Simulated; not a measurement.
**Ba3PN in P4mm, a phase reached by a soft mode: a soft mode frozen in**

Which phase does Ba3PN in P4mm, a phase reached by a soft mode fall into along its unstable mode, and how much energy does it gain?

Main program and level: unnamed code; DFT PBEsol, scalar-relativistic, plane waves, PAW; PAW set soft_1.

The structure was built from a prototype and need not be the compound's stable phase.

**1. The starting structure**

It takes space group P4mm (No. 99, tetragonal). The conventional cell has a = 5.147 Å, b = 5.147 Å, c = 5.759 Å, α = 90.00°, β = 90.00°, γ = 90.00°. Nearest to P lie 8 Ba at 3.36 to 3.69 Å. N has 5 Ba at 2.41 to 2.64 Å nearest. Ba has 2 N at 2.64 Å and 2 P at 3.36 Å nearest. Nearest to Ba lie 2 N at 2.41 to 3.34 Å and 4 P at 3.69 Å. Farther neighbours and most contacts between anions are not listed.

**2. Zone-centre response**

This phase was reached earlier by freezing in an unstable mode of a structure of higher symmetry and relaxing. Its zone-centre modes can show that it is still unstable.

input.yaml

```yaml
crystal:
  lattice:
    - [5.1466133557, 0.0, 0.0]
    - [0.0, 5.1466133557, 0.0]
    - [0.0, 0.0, 5.7589500554]
  atoms:
    - { symbol: P, position: [0.0, 0.0, 0.0830173842] }
    - { symbol: "N", position: [0.5, 0.5, 0.5604807848] }
    - { symbol: Ba, position: [0.5, 0.0, 0.4578212293] }
    - { symbol: Ba, position: [0.5, 0.5, 0.9797559313] }
    - { symbol: Ba, position: [0.0, 0.5, 0.4578212293] }
kpoints:
  mp_grid: { grid: [6, 6, 4] }
hamiltonian:
  xc: pbesol
  pseudopotentials: { kind: paw, paw: { folder: soft_1 }, xc_functional: pbe }
scf:
  occupations: { method: fixed }
output:
  eigenvalues: true
phonons:
  method: dfpt
  dielectric: true
  rigid_motions: translations
```

Started as:

```console
dft run input.yaml --threads 4 --pin off --max-ram 16384MiB --backend cpu --events-out ev --progress --plain --runs-dir out
```

Numbers of over 12 decimals in the logs are rounded to 6 here.

The log of the run:

```text
Engine: dft, aarch64-unknown-linux-gnu
Pseudopotentials: kind: paw
Pseudopotential: P, paw, valence charge 5, recommended cutoff 420 eV (normal), soft_1/P.paw
Pseudopotential: N, paw, valence charge 5, recommended cutoff 420 eV (normal), soft_1/N.paw
Pseudopotential: Ba, paw, valence charge 10, recommended cutoff 420 eV (normal), soft_1/Ba.paw
Functional definition: PBEsol
  exchange = pbesol_x
  correlation = pbesol_c
Crystal: 5 atoms, lattice volume = 152.541 Å³
Basis set: ecut = 420 eV, 3011 PW (Γ), exchange–correlation on 72×72×80 points (8 copies of the dense FFT grid, shifted against one another)
Bands: 25, of which v1, the nominal top of the filled ones, is band 20 counted from 1 (19 counted from 0)
Symmetry: 8 space group operations
k-points: 76 of 144 (irreducible under 1 space group operation, time reversal used)
Non-local potential: P, projectors of the file, l = 0: 2, l = 1: 2, l = 2: 1
Non-local potential: N, projectors of the file, l = 0: 2, l = 1: 2, l = 2: 1
Non-local potential: Ba, projectors of the file, l = 0: 3, l = 1: 2, l = 2: 2, l = 3: 2
PAW form: soft (Blöchl's): semilocal exchange-correlation on the pseudo side does not see the compensation charge
PAW frozen core: P, regenerated for the run's functional, and the local potential with it (the file was generated under x = pbe(κ = 0.804, μ = 0.219515), c = pbe(β = 0.066725))
PAW frozen core: N, regenerated for the run's functional, and the local potential with it (the file was generated under x = pbe(κ = 0.804, μ = 0.219515), c = pbe(β = 0.066725))
PAW frozen core: Ba, regenerated for the run's functional, and the local potential with it (the file was generated under x = pbe(κ = 0.804, μ = 0.219515), c = pbe(β = 0.066725))
PAW one-centre angular grid: P, 110 points (default); XC on 64 Gauss nodes
PAW one-centre angular grid: N, 110 points (default); XC on 64 Gauss nodes
PAW one-centre angular grid: Ba, 194 points (default); XC on 64 Gauss nodes
Initial density: superposition of atomic densities (chi_scale 0.1, normalization cell, long waves kept (reshape's long-wave potential 0.00 eV rms))
Initial wavefunctions: pseudopotential atomic-orbital guess
Functional: x = pbesol(κ = 0.804, μ = 0.123457), c = pbesol(β = 0.046)
SCF iter   1: F=—  HF=-18710.955501 eV  |F-HF|=—  |Δ(HF+E_count)|=         —  Δρ=2.45e-2  dr2=2.26e0  ethr=3.10e-3  ⟨swp⟩=6.0  Hψ=8846  notcnv=0  defer=180
preconditioner: auto → Resta (q_TF=auto, 2.183 Å⁻¹)  ε∞=3.7  [insulator: Δε(μ)=0.677 eV  Ē_g=10.647 eV  n_scr=28 (ndim 8)  ℏωp=17.5 eV  f_vac=0.000  ε∞_Penn≈3.7]
SCF iter   2: F=—  HF=-18710.500301 eV  |F-HF|=—  |Δ(HF+E_count)|=   4.55e-1  Δρ=1.53e-2  dr2=5.98e-1  ethr=3.10e-3  ⟨swp⟩=2.0  Hψ=2972  notcnv=0  defer=197
SCF iter   3: F=—  HF=-18710.423122 eV  |F-HF|=—  |Δ(HF+E_count)|=   7.72e-2  Δρ=1.01e-2  dr2=2.74e-1  ethr=1.50e-3  ⟨swp⟩=2.0  Hψ=2629  notcnv=0  defer=199
SCF iter   4: F=—  HF=-18710.387099 eV  |F-HF|=—  |Δ(HF+E_count)|=   3.60e-2  Δρ=4.52e-3  dr2=3.65e-2  ethr=6.84e-4  ⟨swp⟩=2.0  Hψ=2578  notcnv=0  defer=215
SCF iter   5: F=—  HF=-18710.384105 eV  |F-HF|=—  |Δ(HF+E_count)|=   2.99e-3  Δρ=9.71e-4  dr2=2.77e-3  ethr=9.13e-5  ⟨swp⟩=2.1  Hψ=3144  notcnv=0  defer=224
SCF iter   6: F=—  HF=-18710.384619 eV  |F-HF|=—  |Δ(HF+E_count)|=   5.13e-4  Δρ=3.19e-4  dr2=2.27e-4  ethr=6.92e-6  ⟨swp⟩=2.2  Hψ=2518  notcnv=0  defer=226
SCF iter   7: F=—  HF=-18710.384764 eV  |F-HF|=—  |Δ(HF+E_count)|=   1.45e-4  Δρ=7.98e-5  dr2=1.72e-5  ethr=5.67e-7  ⟨swp⟩=2.1  Hψ=3126  notcnv=0  defer=225
SCF iter   8: F=—  HF=-18710.384765 eV  |F-HF|=—  |Δ(HF+E_count)|=   2.89e-7  Δρ=1.17e-5  dr2=2.47e-7  ethr=4.30e-8  ⟨swp⟩=2.1  Hψ=2446  notcnv=0  defer=204
SCF iter   9: F=—  HF=-18710.384766 eV  |F-HF|=—  |Δ(HF+E_count)|=   1.02e-6  Δρ=2.20e-6  dr2=1.07e-8  ethr=6.18e-10  ⟨swp⟩=2.2  Hψ=3104  notcnv=0  defer=203
SCF iter  10: F=—  HF=-18710.384766 eV  |F-HF|=—  |Δ(HF+E_count)|=   3.58e-9  Δρ=5.31e-7  dr2=6.70e-10  ethr=2.67e-11  ⟨swp⟩=2.7  Hψ=3281  notcnv=0  defer=203
SCF iter  11: F=-18710.384766 eV  HF=-18710.384766 eV  |F-HF|=7.28e-12  |Δ(HF+E_count)|=  3.02e-10  Δρ=1.27e-7  dr2=4.99e-11  ethr=1.00e-12  ⟨swp⟩=16.0  Hψ=14631  notcnv=0
SCF 1 converged in 11 iterations: F = -18710.384766 eV  dr2 = 4.99e-11
  greatest PAW one-centre occupation: 0.956 electrons in one spin orbital (limit 2), on the Ba atom at site 4 (counted from 0), in its partial waves of l = 0
DFPT response loops at Γ: preconditioner auto → Resta (q_TF=auto, 2.183 Å⁻¹)  ε∞=9.5 (no band partly filled); β = 1.00, the filter's whole step (`scf.mixing.beta` (0.50) is not read by the response loops at its default; to damp them type it under 1.00, their step now; it binds the ground state too); Broyden in place of MSR1
── the response to a field inside a basis, on 10×10×8 k-points: an SCF that follows is theirs, and a resumed run solves both again ──
Bands: 21, of which v1, the nominal top of the filled ones, is band 20 counted from 1 (19 counted from 0)
k-points: 60 of 800 (time reversal used)
Initial density: handed on by an earlier stage of this run
Initial wavefunctions: pseudopotential atomic-orbital guess (no wavefunctions were taken with the density)
Eigensolver: Dense (60 Hₖ)
SCF iter   1: F=—  HF=-18710.372897 eV  |F-HF|=—  |Δ(HF+E_count)|=         —  Δρ=1.15e-4  dr2=1.39e-5  ethr=1.00e-1
preconditioner: auto → Resta (q_TF=auto, 2.183 Å⁻¹)  ε∞=4.2  [insulator: Δε(μ)=0.820 eV  Ē_g=9.772 eV  n_scr=28 (ndim 8)  ℏωp=17.5 eV  f_vac=0.000  ε∞_Penn≈4.2]
SCF iter   2: F=—  HF=-18710.372899 eV  |F-HF|=—  |Δ(HF+E_count)|=   1.32e-6  Δρ=7.03e-5  dr2=3.42e-6  ethr=3.49e-8
SCF iter   3: F=—  HF=-18710.372899 eV  |F-HF|=—  |Δ(HF+E_count)|=   6.50e-7  Δρ=3.34e-5  dr2=1.71e-6  ethr=8.54e-9
SCF iter   4: F=-18710.372900 eV  HF=-18710.372900 eV  |F-HF|=6.94e-9  |Δ(HF+E_count)|=   1.22e-7  Δρ=4.62e-6  dr2=3.96e-8  ethr=4.28e-9
SCF 1 converged in 4 iterations: F = -18710.372900 eV  dr2 = 3.96e-8
  greatest PAW one-centre occupation: 0.957 electrons in one spin orbital (limit 2), on the Ba atom at site 4 (counted from 0), in its partial waves of l = 0
DFPT response loops at Γ: preconditioner auto → Resta (q_TF=auto, 2.183 Å⁻¹)  ε∞=8.5 (no band partly filled); β = 1.00, the filter's whole step (`scf.mixing.beta` (0.50) is not read by the response loops at its default; to damp them type it under 1.00, their step now; it binds the ground state too); Broyden in place of MSR1
WARN: field response: ε∞ stands inside a basis, on 10×10×8 points; the force constants stand on the 6×6×4 k-mesh, whose period is 9.86 times the interband length at k = (0.0000, 0.0000, 0.0000), direct gap 0.813 eV, under 14: take them and everything formed from them as unconverged, and compare with a denser kpoints.mp_grid
SCF converged after 11 iterations
Free energy (F): -18710.384766 eV
Harris-Foulkes:  -18710.384766 eV  (|F-HF|=7.28e-12)
Internal energy: -18710.384766 eV  (E = F + TS)
E sigma→0 (E₀):  -18710.384766 eV
Fermi energy:    8.132427 eV
--- Per-component energies (eV) ---
  E_band       = -117.987552
  E_kinetic    = 674.090137
  E_local      = -1334.102818  (includes V_loc(G=0)·N_el)
  E_nonlocal   = 352.836857
  E_hartree    = 433.457732
  E_xc         = -720.794696
  E_vxc        = -520.970794  (∫ρ·V_xc dr)
  E_paw        = -15997.491708  (= ΣΔE_a)
  E_vpaw       = -156.757216  (= ΣTr[D̂ρ^β])
  E_aug_tail   = 0.000791  (compensation charges beyond the density's cutoff)
  E_ewald      = -2118.909568
  E_core_change = 0.528508  (= ΣΔE_core)
  E_smearing   = -0.000000  (= −TS)
  E_closure    = -0.000000  (closes the sum)
  Σ components = -18710.384766   (vs F -18710.384766, Δ=0.00e0)
--- Band table (eV; the first three rows and the last of 76) ---
  k-point 0: bands = [... 16 lower, 7.0159, 7.7387, 7.9834, 7.9834, 8.7966, 8.9037, 8.9632, 9.7567, ... 1 higher]
  k-point 1: bands = [... 16 lower, 7.0722, 7.0722, 7.9579, 7.9579, 9.0670, 9.2434, 9.3632, 10.5088, ... 1 higher]
  k-point 2: bands = [... 16 lower, 7.1047, 7.1047, 7.9663, 7.9663, 9.1919, 9.9506, 10.2371, 10.8782, ... 1 higher]
  k-point 75: bands = [... 16 lower, 6.3723, 7.3988, 7.3988, 7.5387, 9.9738, 10.3155, 10.3155, 10.5113, ... 1 higher]
--- Phonons (Γ-DFPT): 9 representative perturbations + reference, on 76 of 144 k-points (Σ response iterations 27) ---
  k mesh reduced under 1 symmetry operation, with k and −k counted as one. Each operation leaves every solved perturbation unchanged. A smaller set is not considered because the run solves the response to a homogeneous field
  ASR residual: 6.839e-5 → 0.000e0 eV/Å²; symmetrization residual: 1.087e-5 eV/Å²
  ASR residual per site (eV/Å²): 4.15e-5 6.84e-5 2.25e-5 5.32e-6 2.25e-5
  Γ frequencies (cm⁻¹): -45.63 -45.63 0.00 0.00 0.00 50.01 77.54 77.54 109.75 109.75 124.13 138.04 173.24 173.24 361.07
  ε∞ (high-frequency dielectric tensor):
        9.414328     0.000000    -0.000000
        0.000000     9.414328     0.000000
       -0.000000     0.000000     8.939624
  softest optical mode at Γ: -45.63 cm⁻¹; the repairs (sum rule, projections) moved no ω² at Γ by more than (2.12 cm⁻¹)²
  Born effective charges Z* (e; rows j = field, columns β = displacement):
    site 0:
        -3.50125    0.00000    0.00000
         0.00000   -3.50125    0.00000
         0.00000    0.00000   -2.98437
    site 1:
        -4.18510    0.00000   -0.00000
         0.00000   -4.18510    0.00000
        -0.00000    0.00000   -4.33539
    site 2:
         2.02512    0.00000   -0.00000
         0.00000    3.45873    0.00000
        -0.00000    0.00000    2.08213
    site 3:
         2.20249    0.00000   -0.00000
         0.00000    2.20249    0.00000
        -0.00000    0.00000    3.15548
    site 4:
         3.45873    0.00000   -0.00000
         0.00000    2.02512    0.00000
        -0.00000    0.00000    2.08213
  Z* charge neutrality: 2.462e-3 e pre-enforcement
  solved inside a basis spanned on kpoints, on 10×10×8 k-points, its susceptibility summed on 10×10×10: ε∞ is read to err by 4.2e-2, Z* by 2.3e-2 e (field_mesh: kpoints solves on kpoints); Z* is corrected for what the basis lacks
  optical modes at Γ without the LO–TO term, one row a degenerate level:
      ω (cm⁻¹)  modes    IR ((D/Å)²/amu)
        -45.63      2             1.5029
         50.01      1             0.0000
         77.54      2             8.9820
        109.75      2            20.3398
        124.13      1             5.6853
        138.04      1             4.3001
        173.24      2            52.1622
        361.07      1            30.7360
  optical modes at Γ + LO–TO along q̂ = [1.0000, 0.0000, 0.0000]:
      ω (cm⁻¹)  modes    IR ((D/Å)²/amu)
        -45.63      1             0.7514
        -42.59      1             0.0428
         50.01      1             0.0000
         77.54      1             4.4910
         84.77      1             0.1208
        109.75      1            10.1699
        124.13      1             5.6853
        129.30      1             0.6928
        138.04      1             4.3001
        173.24      1            26.0811
        292.44      1            40.6370
        361.07      1            30.7360
  optical modes at Γ + LO–TO along q̂ = [0.0000, 1.0000, 0.0000]:
      ω (cm⁻¹)  modes    IR ((D/Å)²/amu)
        -45.63      1             0.7514
        -42.59      1             0.0428
[...]
138.04      1             4.3001
        173.24      1            26.0811
        292.44      1            40.6370
        361.07      1            30.7360
  optical modes at Γ + LO–TO along q̂ = [0.0000, 0.0000, 1.0000]:
      ω (cm⁻¹)  modes    IR ((D/Å)²/amu)
        -45.63      2             1.5029
         50.01      1             0.0000
         77.54      2             8.9820
        109.75      2            20.3398
        131.08      1             0.1345
        167.10      1             4.3514
        173.24      2            52.1622
        428.28      1            36.2354
```

Wall time 1.9 min (4 threads of Arm Neoverse V2, shared host); peak memory 1.7 GiB; 7.1 min of CPU time.

In the SCF lines HF is the Harris–Foulkes energy and dr2 the Hartree energy of the density residual, in eV; the loop may stop once dr2 is under the threshold and the program's other checks hold. Hψ counts applications of the Hamiltonian.

Numbers from this step:

```yaml
gap_on_the_k_mesh: 0.6642 eV
volume_per_atom: 30.51 Å³
sum_rule_residual_before_enforcement: 6.84e-5 eV/Å²
miss_of_the_charge_sum_rule: 0.002462 e
estimated_error_of_the_dielectric_tensor: 0.04152
estimated_error_of_the_born_charges: 0.02328 e
point_group: 4mm
highest_optical_mode_at_the_zone_centre_no_lo_to_term: 361.1 cm⁻¹
lowest_optical_zone_centre_mode: -45.63 cm⁻¹
mean_high_frequency_dielectric_constant: 9.256
largest_born_charge_third_of_the_trace: -4.235 e
top_of_the_zone_centre_spectrum_with_the_field: 428.3 cm⁻¹
```

Patterns of degenerate modes are one choice out of their space. Modes at Γ, with each element's share of the kinetic energy (negative means imaginary):

```tsv
mode	frequency (cm⁻¹)	symmetry	P %	N %	Ba %
1	-45.6	E	9	13	79
2	-45.6	E	9	13	79
3	0.0	acoustic	7	3	90
4	0.0	acoustic	7	3	90
5	0.0	acoustic	7	3	90
6	50.0	B1	0	0	100
7	77.5	E	1	22	77
8	77.5	E	1	22	77
9	109.8	E	83	0	17
10	109.8	E	83	0	17
11	124.1	A1	39	2	59
12	138.0	A1	54	0	46
13	173.2	E	1	62	37
14	173.2	E	1	62	37
15	361.1	A1	1	95	5
```

Displacements in mode 2 (-45.6 cm⁻¹), the largest set to 1:
```
P1   0.00  0.55  0.00
N2  -0.01 -1.00  0.00
Ba3  0.00 -0.15  0.00
Ba4  0.00 -0.49  0.00
Ba5  0.00  0.61  0.00
```

Displacements in mode 9 (109.8 cm⁻¹), the largest set to 1:
```
P1   0.00  1.00  0.00
N2   0.00  0.02  0.00
Ba3  0.00  0.00  0.00
Ba4  0.00 -0.02  0.00
Ba5  0.00 -0.21  0.00
```

Before it was imposed, the acoustic sum rule was missed by 6.8e-5 eV/Å² and the charge sum rule by 0.0025 e. Small misses are needed for a sound result but don't prove that mesh and cutoff are converged. The lowest optical mode is imaginary, 45.6i cm⁻¹, so the energy falls along it.

The log warns of the k mesh: “the force constants stand on the 6×6×4 k-mesh, whose period is 9.86 times the interband length at k = (0.0000, 0.0000, 0.0000), direct gap 0.813 eV, under 14: take them and everything formed from them as unconverged”.

**3. The mode frozen in, largest atomic shift 0 Å**

The mode followed lies at Γ with frequency 45.6i cm⁻¹ and is 2-fold degenerate, the softest among the wavevectors solved. At small amplitude the distorted cell has space group no. 6 by a symmetry search on the positions. The undistorted cell that holds it gives the zero of energy on the same k mesh.

input.yaml, as its differences from that of step 2:

```diff
@@ -17,8 +17,6 @@
 scf:
-  occupations: { method: fixed }
+  occupations: { method: gaussian, width: 0.02 }
 output:
+  forces: true
+  stress: true
   eigenvalues: true
-phonons:
-  method: dfpt
-  dielectric: true
-  rigid_motions: translations
```

The log of the run:

```text
[...]
Crystal: 5 atoms, lattice volume = 152.541 Å³
Basis set: ecut = 420 eV, 3011 PW (Γ), exchange–correlation on 72×72×80 points (8 copies of the dense FFT grid, shifted against one another)
Bands: 25, of which v1, the nominal top of the filled ones, is band 20 counted from 1 (19 counted from 0)
Symmetry: 8 space group operations
[...]
k-points: 30 of 144 (time reversal used)
[...]
P = ⅓ Tr σ = 0.0003 GPa (0.003 kbar)
--- Band table (eV; the first three rows and the last of 30) ---
  k-point 0: bands = [... 16 lower, 7.0159, 7.7387, 7.9834, 7.9834, 8.7966, 8.9037, 8.9632, 9.7567]
  k-point 1: bands = [... 16 lower, 7.0722, 7.0722, 7.9579, 7.9579, 9.0670, 9.2434, 9.3632, 10.5088]
  k-point 2: bands = [... 16 lower, 7.1047, 7.1047, 7.9663, 7.9663, 9.1919, 9.9506, 10.2371, 10.8782]
  k-point 29: bands = [... 16 lower, 6.3723, 7.3988, 7.3988, 7.5387, 9.9738, 10.3155, 10.3155, 10.5113]
[key lines of the parts left out:]
SCF converged after 9 iterations
Free energy (F): -18710.384766 eV
Fermi energy:    8.464924 eV
```

Wall time 2.8 s (4 threads); peak memory 0.43 GiB.

This step gave:

| Property | Result |
| --- | --- |
| pressure | 3.44e-4 GPa |
| energy from the undistorted cell | 0 meV/atom |

At this level the gap is 0.66 eV on the k-mesh of the self-consistent run, which can miss the band edges.

**4. The mode frozen in, largest atomic shift 0.08 Å**

The atoms are moved along the unstable eigenvector, the largest shift by 0.08 Å, with the cell fixed.

input.yaml, the sections that differ from step 3:

```yaml
crystal:
  lattice:
    - [5.1466133557, 0.0, 0.0]
    - [0.0, 5.1466133557, 0.0]
    - [0.0, 0.0, 5.7589500554]
  atoms:
    - { symbol: P, position: [0.0, 0.0086137733, 0.0830173842] }
    - { symbol: "N", position: [0.5, 0.4844557975, 0.5604807848] }
    - { symbol: Ba, position: [0.5, -0.0022825667, 0.4578212293] }
    - { symbol: Ba, position: [0.5, 0.4923957519, 0.9797559313] }
    - { symbol: Ba, position: [0.0, 0.5095294683, 0.4578212293] }
# kpoints, hamiltonian, scf, output: as in step 3
```

The log of the run:

```text
[...]
Crystal: 5 atoms, lattice volume = 152.541 Å³
Basis set: ecut = 420 eV, 3011 PW (Γ), exchange–correlation on 72×72×80 points (8 copies of the dense FFT grid, shifted against one another)
Bands: 25, of which v1, the nominal top of the filled ones, is band 20 counted from 1 (19 counted from 0)
Symmetry: 2 space group operations
[...]
k-points: 56 of 144 (time reversal used)
[...]
P = ⅓ Tr σ = -0.0410 GPa (-0.410 kbar)
--- Band table (eV; the first three rows and the last of 56) ---
  k-point 0: bands = [... 16 lower, 7.0064, 7.7344, 7.9305, 7.9730, 8.8060, 8.9079, 9.0080, 9.7542]
  k-point 1: bands = [... 16 lower, 7.0641, 7.1072, 7.8931, 7.9498, 9.1295, 9.2497, 9.3648, 10.5071]
  k-point 2: bands = [... 16 lower, 7.1012, 7.1061, 7.8872, 7.9608, 9.2739, 9.9559, 10.2391, 10.8713]
  k-point 55: bands = [... 16 lower, 6.3688, 7.3984, 7.3987, 7.5400, 9.9690, 10.3002, 10.3292, 10.5066]
[key lines of the parts left out:]
SCF converged after 9 iterations
Free energy (F): -18710.386707 eV
Fermi energy:    8.458071 eV
```

Elapsed: 5.2 s, on 4 threads; peak memory 0.49 GiB; 20 s of CPU time.

Numbers from this step:

| Item | Value |
| --- | --- |
| pressure | -0.04097 GPa |
| gap on the k-mesh | 0.6967 eV |
| energy from the undistorted cell | -0.388 meV/atom |

The energy, extrapolated to zero smearing, is -0.39 meV/atom against the undistorted cell.

The run ends at a pressure of -0.04 GPa, with forces up to 0.041 eV/Å.

**5. Energy along the mode, all amplitudes (two of the runs are shown above)**

An imaginary frequency means negative curvature, so the energy should fall and then rise again as anharmonic terms take over.

This step gave:

* depth at the lowest point sampled: 0.388 meV/atom
* largest atomic shift at that point: 0.08 Å

Energy from the parent against largest atomic shift:

```tsv
largest atomic shift (Å)	energy from the parent (meV/atom)
0.000	0
0.040	-0.126
0.080	-0.388
0.140	-0.362
0.220	2.53
0.320	14.9
```

Displacement at unit largest shift by atom:

```tsv
atom	x (Å)	y (Å)	z (Å)	size
P1	0.00	0.55	0.00	0.55
N2	0.00	-1.00	0.00	1.00
Ba3	0.00	-0.15	0.00	0.15
Ba4	0.00	-0.49	0.00	0.49
Ba5	0.00	0.61	0.00	0.61
```

The lowest of the steps tried is at 0.08 Å, 0.388 meV/atom below the parent; the bottom of the well need not coincide with a step.

[end of part 1 of 3]

[Logs are printed without paths, hosts, clocks, repeated set-up lines and the standing remarks that a program may print on its own settings, such as how far it seeks lower states.]

[Hosts, paths, dates, database ids (printed as entryN), source tags and the programs' standing remarks are cut or masked in the printed files.]
